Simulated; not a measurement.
Input and output of a self-consistent single point for a sheet of Te3As2 (5 atoms in the cell) (unnamed code).

Method of the run: PBEsol-D4, harder PAW files (source: dft) made with PBE (plane waves; the unnamed code).

```
Te3As2
1.0
    3.89628     0.00000     0.00000
   -1.94814     3.37428     0.00000
    0.00000     0.00000    20.80067
As Te
2 3
Direct
  0.33333   0.66667   0.41435
  0.00000   0.00000   0.58565
  0.00000   0.00000   0.33653
  0.66667   0.33333   0.50000
  0.33333   0.66667   0.66347
```

Reference input (self-consistent single point, DFT, PBE, plane waves, harder PAW files (source: dft)): basis.ecutwfc = 640 eV; kpoints.mp_grid.grid = 7 7 1; hamiltonian.xc = pbe; hamiltonian.pseudopotentials = {kind: paw, source: dft}; scf.occupations.method = methfessel_paxton; scf.occupations.width = 0.1 eV. This run's input differs from it in these lines:

Input for the unnamed code:
```diff
@@ -18,3 +18,4 @@
 hamiltonian:
-  xc: pbe
+  xc: pbesol
+  dispersion: d4
   pseudopotentials:
```

Output (repeated stretches shortened):

```
SCF iter   1: F=—  HF=-30338.781346 eV  |F-HF|=—  |Δ(HF+E_count)|=         —  Δρ=1.06e-2  dr2=3.52e-1  ethr=4.40e-4  ⟨swp⟩=1.0  Hψ=2258  notcnv=0
all-band conjugate gradients solve this SCF's bands
preconditioner: auto → Resta (q_TF=auto, 2.214 Å⁻¹)
SCF iter   2: F=—  HF=-30338.749739 eV  |F-HF|=—  |Δ(HF+E_count)|=   3.16e-2  S|Δr|=    0.00e0  Δρ=6.10e-3  dr2=1.85e-1  ethr=4.40e-4  ⟨swp⟩=3.1  Hψ=554  notcnv=0  defer=2
   [... lines left out ...]
SCF iter   6: F=—  HF=-30338.727274 eV  |F-HF|=—  |Δ(HF+E_count)|=   9.47e-5  S|Δr|=    0.00e0  Δρ=4.47e-5  dr2=1.21e-5  ethr=1.84e-7  ⟨swp⟩=2.0  Hψ=468  notcnv=0  defer=3
SCF iter   7: F=—  HF=-30338.727200 eV  |F-HF|=—  |Δ(HF+E_count)|=   7.41e-5  S|Δr|=    0.00e0  Δρ=1.23e-5  dr2=5.35e-7  ethr=1.55e-8  ⟨swp⟩=2.4  Hψ=565  notcnv=0  defer=5
SCF iter   8: F=-30338.727201 eV  HF=-30338.727201 eV  |F-HF|=7.61e-9  |Δ(HF+E_count)|=   6.61e-7  S|Δr|=    0.00e0  Δρ=3.16e-6  dr2=4.13e-8  ethr=1.28e-10  ⟨swp⟩=13.2  Hψ=2183  notcnv=0
SCF 1 converged in 8 iterations: F = -30338.727201 eV  dr2 = 4.13e-8
Stability not checked (fill_not_monotonic)
Free energy (F): -30338.727201 eV
Internal energy: -30338.727201 eV  (E = F + TS)
E sigma→0 (E₀):  -30338.727201 eV
Fermi energy:    3.126733 eV
--- Forces (eV/Å), atoms counted from 1 ---
  atom   1  As     0.00000000     0.00000000    -0.25130391
  atom   2  As    -0.00000000    -0.00000000     0.25130391
  atom   3  Te     0.00000000     0.00000000    -0.12310099
  atom   4  Te     0.00000000     0.00000000     0.00000000
  atom   5  Te    -0.00000000    -0.00000000     0.12310099
--- Stress (GPa, compression-positive) ---
        1.397830      -0.000000       0.000000
        0.000000       1.397830       0.000000
        0.000000       0.000000       1.006511
  P = ⅓ Tr σ = 1.2674 GPa (12.674 kbar)
  The stress holds the Pulay correction. Without it, at fixed plane waves, as pw.x and ABINIT print it: P = 1.2663 GPa
```

The run converged in 8 iterations. Against the reference run the largest force goes from 0.505 to 0.251 eV/Å and the gap on the mesh goes from 1.031 to 1.017 eV.

The starting cell was generated: these elements placed on a structure prototype, without a prior relaxation; it need not be a known phase or ordering of this composition. Spin-orbit coupling is off.
